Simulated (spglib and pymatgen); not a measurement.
# Mg₃MnTe₄ structure problem

```yaml
crystal:
  lattice:
    - [4.56791, 0.00000, 0.00000]
    - [0.00000, 4.56791, 0.00000]
    - [0.00000, 0.00000, 12.80435]
  atoms:
    - { symbol: Mg, position: [0.00000, 0.00000, 0.75398] }
    - { symbol: Mg, position: [0.00000, 0.00000, 0.24602] }
    - { symbol: Mg, position: [0.50000, 0.50000, 0.50000] }
    - { symbol: Mn, position: [0.50000, 0.50000, 0.00000] }
    - { symbol: Te, position: [0.00000, 0.50000, 0.37272] }
    - { symbol: Te, position: [0.50000, 0.00000, 0.62728] }
    - { symbol: Te, position: [0.50000, 0.00000, 0.11987] }
    - { symbol: Te, position: [0.00000, 0.50000, 0.88013] }
```

Q: Compute the reciprocal basis b1, b2, b3 (a_i·b_j = 2π δ_ij).

A: rows in 1/Å:
```
1.3755  0.0000  0.0000
0.0000  1.3755  0.0000
0.0000  0.0000  0.4907
```

Zone volume 0.9284 Å⁻³.

Q: Reduce the Γ-centred 5×5×2 Monkhorst–Pack mesh by symmetry and time reversal: how many points are left?

A: 12 of 50.

Coordinates from mp-1222145 of the Materials Project (computed, not measured). Worked out with spglib and pymatgen to 0.01 Å.
